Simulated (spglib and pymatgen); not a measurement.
## La(ErS2)3 in P2₁/m

```cif
data_Er6La2S12
_chemical_formula_sum 'La2 Er6 S12'
_space_group_name_H-M_alt 'P21/m'
_space_group_IT_number 11
_space_group_name_Hall '-P 2yb'
_cell_length_a 11.03532
_cell_length_b 3.98013
_cell_length_c 11.28485
_cell_angle_alpha 90.000
_cell_angle_beta 108.852
_cell_angle_gamma 90.000
loop_
_atom_site_label
_atom_site_type_symbol
_atom_site_symmetry_multiplicity
_atom_site_Wyckoff_symbol
_atom_site_fract_x
_atom_site_fract_y
_atom_site_fract_z
_atom_site_occupancy
La1 La 2 e 0.55080 0.75000 0.19560 1
Er1 Er 2 e 0.17810 0.75000 0.00100 1
Er2 Er 2 e 0.05530 0.25000 0.66640 1
Er3 Er 2 e 0.33840 0.25000 0.41150 1
S1 S 2 e 0.10690 0.25000 0.44310 1
S2 S 2 e 0.30090 0.75000 0.25120 1
S3 S 2 e 0.02230 0.25000 0.88880 1
S4 S 2 e 0.37790 0.25000 0.03660 1
S5 S 2 e 0.77070 0.25000 0.23010 1
S6 S 2 e 0.58170 0.25000 0.40910 1
```

Problem. Do the factor-group analysis of the Γ-point phonons.

Solution. Point group 2/m, 20 atoms in the primitive cell, 60 modes. Γ = 20Ag + 10Bg + 10Au + 20Bu. Acoustic: Au + 2Bu. IR active: 9Au + 18Bu. Raman active: 20Ag + 10Bg. Silent: none. (Labels as in phonopy's character tables, standard setting.)

Coordinates from mp-973441 of the Materials Project (computed, not measured). (spglib and pymatgen; tolerance 0.01 Å.)
